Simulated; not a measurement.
**Moving the knobs of a GW run on MgBrF (1T monolayer (Janus))**

Aim: change settings of a G0W0 run on MgBrF (1T monolayer (Janus)) and see what moves.

Method: G0W0 on LDA, plane waves, PAW.

## 1. Starting point

The cell holds 3 atoms: 1 Mg, 1 F and 1 Br. Cell: a = 3.414 Å, b = 3.414 Å, c = 28.000 Å, α = 90.0°, β = 90.0°, γ = 120.0°. Vacuum lies along c.

The structure was relaxed with LDA. The runs that relaxed it are not among those shown. The default PAW set here is soft_2. Its files were made with PBE. The Coulomb interaction is cut off across the vacuum.

## 2. The base run: 6×6×1 mesh, 174 empty bands, screening to 42 eV

G0W0 replaces the xc potential by the self-energy, built once from these orbitals. Only a window of levels is corrected, while the sums run over the empty bands that the input names.

Input file input.yaml:

```yaml
crystal:
  lattice:
    - [3.4137877791, 0.0, 0.0]
    - [-1.7068938896, 2.9564269398, 0.0]
    - [0.0, 0.0, 28.0]
  atoms:
    - { symbol: Mg, position: [0.0, 0.0, 0.5146408325] }
    - { symbol: F, position: [0.3333333333, 0.6666666667, 0.5432973803] }
    - { symbol: Br, position: [0.6666666667, 0.3333333333, 0.4567026197] }
  periodic: [true, true, false]
kpoints:
  mp_grid: { grid: [6, 6, 1] }
hamiltonian:
  xc: lda
scf:
  occupations: { method: fixed }
gw:
  n_empty_bands: 174
  ecut_chi: 42.0
  qp_bands: [v2, c2]
  qp_kpoints: band_edges
  screening: { model: contour_deformation }
```

Started as:

```sh
> dft run input.yaml --threads 4 --pin off --max-ram 13824MiB --backend cpu --events-out ev --progress --plain --runs-dir out
```

Numbers of over 12 decimals in the logs are rounded to 6 here.

The log of the run:

```text
Engine: dft, aarch64-unknown-linux-gnu
Pseudopotentials: kind: paw
Pseudopotential: Mg, paw, valence charge 10, recommended cutoff 420 eV (normal), Mg.paw
Pseudopotential: F, paw, valence charge 7, recommended cutoff 420 eV (normal), F.paw
Pseudopotential: Br, paw, valence charge 7, recommended cutoff 420 eV (normal), Br.paw
Functional definition: SPW92
  exchange = slater_x
  correlation = pw_c
Crystal: 3 atoms, lattice volume = 282.593 Å³
Basis set: ecut = 420 eV, 5517 PW (Γ)
Bands: 16, of which v1, the nominal top of the filled ones, is band 12 counted from 1 (11 counted from 0)
Symmetry: 6 space group operations
Space group: P3m1 (ITA 156), of the structure as read, at distance tolerance 6.6e-5 Å
k-points: 7 of 36 (time reversal used)
Non-local potential: Mg, projectors of the file, l = 0: 3, l = 1: 2, l = 2: 1
Non-local potential: F, projectors of the file, l = 0: 2, l = 1: 2, l = 2: 1
Non-local potential: Br, projectors of the file, l = 0: 2, l = 1: 2, l = 2: 2
PAW form: soft (Blöchl's): semilocal exchange-correlation on the pseudo side does not see the compensation charge
PAW frozen core: Mg, regenerated for the run's functional, and the local potential with it (the file was generated under x = pbe(κ = 0.804, μ = 0.219515), c = pbe(β = 0.066725))
PAW frozen core: F, regenerated for the run's functional, and the local potential with it (the file was generated under x = pbe(κ = 0.804, μ = 0.219515), c = pbe(β = 0.066725))
PAW frozen core: Br, regenerated for the run's functional, and the local potential with it (the file was generated under x = pbe(κ = 0.804, μ = 0.219515), c = pbe(β = 0.066725))
PAW one-centre angular grid: Mg, 110 points (default); XC on 64 Gauss nodes
PAW one-centre angular grid: F, 110 points (default); XC on 64 Gauss nodes
PAW one-centre angular grid: Br, 110 points (default); XC on 64 Gauss nodes
Initial density: superposition of atomic densities (neutral atoms: chi_scale 0, normalization atom), corrected by the library's trained network
Initial wavefunctions: pseudopotential atomic-orbital guess
Functional: x = slater, c = lda
SCF iter   1: F=—  HF=-5393.282384 eV  |F-HF|=—  |Δ(HF+E_count)|=         —  Δρ=4.78e-3  dr2=5.69e-2  ethr=1.77e-3  ⟨swp⟩=7.1  Hψ=696  notcnv=0  defer=14
preconditioner: auto → none  [insulator: Δε(μ)=2.258 eV  Ē_g=11.519 eV  n_scr=16 (ndim 8)  ℏωp=8.3 eV  f_vac=0.790  ε∞_Penn≈1.5]
SCF iter   2: F=—  HF=-5393.266601 eV  |F-HF|=—  |Δ(HF+E_count)|=   1.58e-2  Δρ=2.39e-3  dr2=1.48e-2  ethr=2.37e-4  ⟨swp⟩=4.0  Hψ=300  notcnv=0  defer=14
SCF iter   3: F=—  HF=-5393.263009 eV  |F-HF|=—  |Δ(HF+E_count)|=   3.59e-3  Δρ=6.48e-4  dr2=1.68e-3  ethr=6.18e-5  ⟨swp⟩=4.1  Hψ=217  notcnv=0  defer=14
[...]
E_local      = -32307.595711  (includes V_loc(G=0)·N_el)
  E_nonlocal   = 243.958838
  E_hartree    = 15669.778825
  E_xc         = -369.810452
  E_vxc        = -245.515204  (∫ρ·V_xc dr)
  E_paw        = -2619.676920  (= ΣΔE_a)
  E_vpaw       = -108.259801  (= ΣTr[D̂ρ^β])
  E_aug_tail   = 0.002044  (compensation charges beyond the density's cutoff)
  E_ewald      = 13570.946594
  E_core_change = 0.470242  (= ΣΔE_core)
  E_smearing   = -0.000000  (= −TS)
  E_closure    = -0.000000  (closes the sum)
  Σ components = -5393.262800   (vs F -5393.262800, Δ=0.00e0)
--- Band table (eV; the first three rows and the last of 7) ---
  k-point 0: bands = [... 8 lower, -10.9397, -8.6637, -5.7323, -5.7323, -3.2174, -0.7758, -0.1300, 0.4077]
  k-point 1: bands = [... 8 lower, -10.9925, -8.4123, -7.1386, -6.0262, -2.5925, -0.2884, 0.3600, 0.8802]
  k-point 2: bands = [... 8 lower, -11.0068, -9.0086, -7.9740, -6.5309, -1.1729, 0.7185 (0.7181°), 1.0915, 1.4847]
  k-point 6: bands = [... 8 lower, -10.9360, -9.1460, -8.6031, -7.6205, 0.6557, 1.5370, 1.8099, 2.2826]
  ° read free of the cell's end (the report's vacuum.weakly_bound_levels)
--- G₀W₀: contour deformation, 6 samples at zero and on the imaginary axis and 2 off it, 36 q-points, 174 empty bands' worth ---
  eigenvalues of the whole cell's RPA ε∞ on this k-mesh (on a slab, of 1 + 4πα/V) = 1.1145, 1.4076, 1.4076; static W/v taken at q = 0 is 0.804131
  gw.qp_kpoints: band_edges: 5 of 7 stored k-points solved, in 1 pass; an edge of the gap read off the rows below is read off those points alone
    valence top: of the k-points left out ik 4 came nearest to being solved in a further pass, in band 12 (counted from 1, as in the quasiparticle table): it holds the edge there only if its correction is more favourable than any solved in that band by at least 1.054 eV; those differ by 0.263 eV
    conduction bottom: of the k-points left out ik 4 came nearest to being solved in a further pass, in band 14 (counted from 1, as in the quasiparticle table): it holds the edge there only if its correction is more favourable than any solved in that band by at least 2.494 eV; those differ by 1.587 eV
    ik  band        ε_KS         Σx   Σc(E_QP)       V_xc       Z   E_QP_lin       E_QP  E_QP is
     0    11     -5.7323   -20.6420     2.0075   -17.4497  0.8312    -6.9327    -6.9171  root
     0    12     -5.7323   -20.6420     2.0075   -17.4497  0.8312    -6.9327    -6.9171  root
     0    13     -3.2174    -5.2328    -2.3273    -9.2781  0.8832    -1.4698    -1.4995  root
     0    14     -0.7758    -0.9569    -0.6742    -1.9783  0.9568    -0.4282    -0.4287  root
     1    11     -7.1386   -19.7515     2.1910   -16.2062  0.8197    -8.5215    -8.4930  root
     1    12     -6.0262   -20.4592     2.0551   -17.1725  0.8289    -7.2755    -7.2578  root
     1    13     -2.5925    -5.4865    -2.3073    -9.5451  0.8811    -0.8066    -0.8411  root
     1    14     -0.2884    -0.9638    -0.6874    -2.0143  0.9552     0.0747     0.0746  root
[...]
5    11     -7.7476   -20.2565     2.3197   -16.3874  0.8213    -9.3324    -9.2970  root
     5    12     -7.5464   -19.8324     2.3692   -16.0153  0.8154    -9.0297    -8.9943  root
     5    13     -0.1599    -6.5766    -2.7563   -11.4082  0.8632     1.9829     1.9153  root
     5    14      0.9675    -5.4032    -2.7207   -10.0021  0.8632     2.8923     2.8456  root
[key lines of the parts left out:]
SCF converged after 8 iterations
Free energy (F): -5393.262800 eV
Fermi energy:    -5.732302 eV
```

Run time: 33 s. Hardware: 4 threads of Arm Neoverse V1, shared host; peak memory 1.4 GiB.

This step gave:

```yaml
bands_summed: 186
plane_waves_in_the_screening_matrix: 167
q_points_in_the_mesh: 36
g0w0_gap_on_the_mesh: 5.418 eV
k_of_the_valence_top: 0, 0, 0
k_of_the_conduction_bottom: 0, 0, 0
starting_gap_on_the_mesh: 2.515 eV
z_at_the_valence_top: 0.8312
z_at_the_conduction_bottom: 0.8832
least_direct_g0w0_gap_on_the_computed_points: 5.418 eV
```

The gap on the mesh goes from 2.51 eV to 5.42 eV, a correction of +2.90 eV. Between the two edge states, bare exchange in place of the xc potential would open the gap by 7.24 eV, and correlation takes back 4.33 eV.

## 3. Variant: frequency model

Changes to input.yaml since step 2:

```diff
@@ -21,2 +21,2 @@
   qp_kpoints: band_edges
-  screening: { model: contour_deformation }
+  screening: { model: godby_needs }
```

The log of the run:

```text
[...]
Crystal: 3 atoms, lattice volume = 282.593 Å³
Basis set: ecut = 420 eV, 5517 PW (Γ)
Bands: 16, of which v1, the nominal top of the filled ones, is band 12 counted from 1 (11 counted from 0)
[... 1 set-up line left out ...]
[...]
k-points: 7 of 36 (time reversal used)
[...]
SCF iter   1: F=—  HF=-5393.282384 eV  |F-HF|=—  |Δ(HF+E_count)|=         —  Δρ=4.78e-3  dr2=5.69e-2  ethr=1.77e-3  ⟨swp⟩=7.1  Hψ=696  notcnv=0  defer=14
[...]
SCF iter   8: F=-5393.262800 eV  HF=-5393.262800 eV  |F-HF|=3.43e-9  |Δ(HF+E_count)|=   2.67e-7  Δρ=8.35e-7  dr2=1.95e-9  ethr=1.57e-10  ⟨swp⟩=6.4  Hψ=492  notcnv=0
SCF 1 converged in 8 iterations: F = -5393.262800 eV  dr2 = 1.95e-9
[...]
NSCF: frozen V_eff on 7 k-points
G₀W₀ screening: q 1/7
[... further progress lines ...]
SCF converged after 8 iterations
[...]
Free energy (F): -5393.262800 eV
[...]
Internal energy: -5393.262800 eV  (E = F + TS)
E sigma→0 (E₀):  -5393.262800 eV
Fermi energy:    -5.732302 eV
[...]
--- Band table (eV; the first three rows and the last of 7) ---
  k-point 0: bands = [... 8 lower, -10.9397, -8.6637, -5.7323, -5.7323, -3.2174, -0.7758, -0.1300, 0.4077]
  k-point 1: bands = [... 8 lower, -10.9925, -8.4123, -7.1386, -6.0262, -2.5925, -0.2884, 0.3600, 0.8802]
  k-point 2: bands = [... 8 lower, -11.0068, -9.0086, -7.9740, -6.5309, -1.1729, 0.7185 (0.7181°), 1.0915, 1.4847]
  k-point 6: bands = [... 8 lower, -10.9360, -9.1460, -8.6031, -7.6205, 0.6557, 1.5370, 1.8099, 2.2826]
  ° read free of the cell's end (the report's vacuum.weakly_bound_levels)
--- G₀W₀: ω_p = 30.1220 eV, 36 q-points, 174 empty bands' worth ---
[...]
GN-PPA: 73936/1106461 pairs with Re ω̃² < 0 across q-mesh
[...]
0    11     -5.7323   -20.6420     1.9827   -17.4497  0.8467    -6.9496    -6.9420  root
     0    12     -5.7323   -20.6420     1.9827   -17.4497  0.8467    -6.9496    -6.9420  root
     0    13     -3.2174    -5.2328    -2.3089    -9.2781  0.8948    -1.4673    -1.4810  root
     0    14     -0.7758    -0.9569    -0.6763    -1.9783  0.9636    -0.4305    -0.4307  root
     1    11     -7.1386   -19.7515     2.1258   -16.2062  0.8410    -8.5697    -8.5582  root
     1    12     -6.0262   -20.4592     2.0238   -17.1725  0.8454    -7.2976    -7.2891  root
     1    13     -2.5925    -5.4865    -2.2796    -9.5451  0.8936    -0.7984    -0.8134  root
     1    14     -0.2884    -0.9638    -0.6887    -2.0143  0.9629     0.0737     0.0734  root
[...]
5    11     -7.7476   -20.2565     2.2520   -16.3874  0.8416    -9.3800    -9.3647  root
     5    12     -7.5464   -19.8324     2.2910   -16.0153  0.8382    -9.0870    -9.0725  root
     5    13     -0.1599    -6.5766    -2.6860   -11.4082  0.8792     2.0102     1.9856  root
     5    14      0.9675    -5.4032    -2.6701   -10.0021  0.8797     2.9162     2.8962  root
```

It took 35 s on 4 threads; peak memory 1.4 GiB; 2.2 min of CPU time.

The G0W0 gap on the mesh is 5.461 eV.

Against the base:

| setting | base | variant |
| --- | --- | --- |
| frequency model | contour deformation | plasmon pole |

| quantity | variant | base |
| --- | --- | --- |
| starting gap on the mesh | 2.515 | 2.515 |
| G0W0 gap on the mesh | 5.461 | 5.418 |
| least direct G0W0 gap on the computed points | 5.461 | 5.418 |
| Z at the valence top | 0.847 | 0.831 |
| Z at the conduction bottom | 0.895 | 0.883 |

## 4. Outcome

```json
{
  "base": "5.42 eV, 33 s",
  "frequency model": "5.46 eV, 35 s"
}
```

**Reading.** Frequency model: the gap moves by +0.04 eV. All runs here use a coarse mesh and modest cutoffs; they test settings and are not final values. The mesh in the plane is coarse for a sheet; gap and any exciton binding can still move on denser ones. The many-body steps are scalar-relativistic: spin-orbit coupling is not in them.

[Paths, hosts, dates, memory and timing lines, banners, echoed tables and standing remarks are left out of the program output.]

[Logs are printed without paths, hosts, clocks, repeated set-up lines and the standing remarks that a program may print on its own settings, such as how far it seeks lower states.]

[Runs of the session that timed out or met a known fault of the program may be left out.]

[Cells called generated may have been cut or substituted from an entry of the Crystallography Open Database or the Materials Project.]

[Hosts, paths, dates, database ids (printed as entryN), source tags and the programs' standing remarks are cut or masked in the printed files.]
